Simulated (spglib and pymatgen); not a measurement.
```
Rb2LiEuCl6
1.0
    0.00000     5.28420     5.28420
    5.28420     0.00000     5.28420
    5.28420     5.28420     0.00000
Rb Li Eu Cl
2 1 1 6
Direct
  0.75000   0.75000   0.75000
  0.25000   0.25000   0.25000
  0.50000   0.50000   0.50000
  0.00000   0.00000   0.00000
  0.74368   0.25632   0.25632
  0.25632   0.74368   0.74368
  0.25632   0.74368   0.25632
  0.74368   0.25632   0.74368
  0.25632   0.25632   0.74368
  0.74368   0.74368   0.25632
```

Question: Compute the reciprocal basis b1, b2, b3 (a_i·b_j = 2π δ_ij).

Answer: rows in 1/Å:
```
-0.5945   0.5945   0.5945
 0.5945  -0.5945   0.5945
 0.5945   0.5945  -0.5945
```

Zone volume 0.8406 Å⁻³.

Question: Reduce the Γ-centred 7×7×7 Monkhorst–Pack mesh by symmetry and time reversal: how many points are left?

Answer: 20 of 343.

Question: Give a standard band path and its points in this reciprocal basis.

Answer: Several could match; the one computed here: the path of Hinuma et al. (seekpath, lattice type cF2): Γ–X, X–U, K–Γ, Γ–L, L–W, W–X.

```json
[
 {"point": "Γ", "k1": "0.0000", "k2": "0.0000", "k3": "0.0000"},
 {"point": "X", "k1": "0.5000", "k2": "0.0000", "k3": "0.5000"},
 {"point": "U", "k1": "0.6250", "k2": "0.2500", "k3": "0.6250"},
 {"point": "K", "k1": "0.3750", "k2": "0.3750", "k3": "0.7500"},
 {"point": "L", "k1": "0.5000", "k2": "0.5000", "k3": "0.5000"},
 {"point": "W", "k1": "0.5000", "k2": "0.2500", "k3": "0.7500"}
]
```

The structure is the DFT-relaxed one (GGA, GGA+U or r2SCAN) of Materials Project entry mp-1113978. (spglib and pymatgen; tolerance 0.01 Å.)
